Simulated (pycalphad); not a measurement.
All values are pycalphad results on the COST 507 light-alloy database (1999) (1 atm), not direct measurements. The data set is of 1999 and partly superseded. Amounts are mole fractions of atoms.

Task: Give the equilibrium state of Fe-0.4526Mn (wt.%) at 1150 K.

Result: 
```
T = 1150.00 K, P = 101325 Pa, N = 1 mol of atoms
G = -53176 J/mol, H = 32217 J/mol, S = 74.25 J/(mol K)  (SER reference)
chemical potentials (J/mol): Fe -52922, Mn -108081
phase             fraction      x(Fe)      x(Mn)
BCC_A2              0.9653     0.9955     0.0045
FCC_A1              0.0347     0.9920     0.0080
```

FCC_A1 is fcc; BCC_A2 is bcc.
